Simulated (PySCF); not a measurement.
Gas-phase reaction: 6 CH3 + 2 CO → 2 C2H5OH + C4H6 (butadiene)

Computed with PySCF and rigid-rotor harmonic-oscillator thermochemistry at 1 bar. Table values come from the NASA 1993 polynomials. S°(298 K) at PBE0/def2-TZVP differs from the NASA 1993 table for C2H5OH (-11 J/mol/K); whether the harmonic model or the table's entry is off was not settled. † marks an energy on the PBE0/def2-TZVP geometry and frequencies; other levels use their own. MP2 and CCSD(T) freeze the core. Open shells (unrestricted): CH3 (multiplicity 2); the rest are closed-shell singlets. No R ln 2 is added for the mirror-image form of C2H5OH. MP2 isn't extrapolated to the basis-set limit; its ΔH°(298 K) is -976.4 kJ in def2-SVP and -1027.6 kJ in def2-TZVPP. CCSD(T) isn't extrapolated to the basis-set limit; its ΔH°(298 K) is -933.9 kJ in def2-SVP and -968.1 kJ in def2-TZVPP. The harmonic model lacks anharmonicity and excited electronic states, which grow with temperature; levels with a mode under 35 cm⁻¹ are left out. Internal rotation in C2H5OH, C4H6 (butadiene) is treated as a harmonic vibration of one conformer, which makes the entropy rough.

log10 K (1 bar standard state):

| T (K) | table | BLYP/def2-TZVP† | CCSD(T)/def2-SVP† | M06-2X/def2-TZVP† | MP2/def2-SVP† | PBE/def2-SVP |
|---|---|---|---|---|---|---|
| 600 | 50.7 | 39.4 | 41.6 | 49.9 | 45.3 | 56.9 |
| 1200 | 6.1 | -0.5 | 0.6 | 4.7 | 2.5 | 8.1 |
| 1400 | -0.1 | -6.1 | -5.1 | -1.6 | -3.6 | 1.3 |
| 1600 | -4.8 | -10.2 | -9.4 | -6.3 | -8.0 | -3.8 |
| 2000 | -11.2 | -15.9 | -15.2 | -12.7 | -14.1 | -10.8 |
Ten kJ in ΔG° is worth 0.87 decades in K at 600 K and 0.26 at 2000 K.
